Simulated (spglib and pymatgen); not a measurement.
Space group P6₃/mmc (No. 194); a = 5.8491 Å, b = 5.8491 Å, c = 15.2169 Å, α = 90.00°, β = 90.00°, γ = 120.00°

```
atom  site  symmetry       x       y       z
----  ----  --------  ------  ------  ------
Cs      4f       3m.  0.6667  0.3333  0.0892
Ni      6h       mm2  0.1664  0.3329  0.2500
S       4f       3m.  0.3333  0.6667  0.1567
S       4e       3m.  0.0000  0.0000  0.1569
```

The cell is strained by +3 % along [100]; perpendicular directions and fractional coordinates are kept.

**Question.** Give the symmetry of the changed crystal and its independent sites.

**Answer.** Orthorhombic, point group mmm (order 8, from 24), Pearson symbol oS36. Sites in one of the equivalent settings:

Space group Cmcm (No. 63); a = 6.0246 Å, b = 10.1309 Å, c = 15.2169 Å, α = β = γ = 90.00°

```csv
atom,site,symmetry,x,y,z
Cs,8f,m..,0.0000,0.6667,0.0892
Ni,8g,..m,0.2504,0.4168,0.2500
Ni,4c,m2m,0.0000,0.1664,0.2500
S,8f,m..,0.0000,0.3333,0.1567
S,8f,m..,0.0000,0.0000,0.1569
```

Structure: Materials Project mp-28486, relaxed with DFT. Worked out with spglib and pymatgen to 0.01 Å.
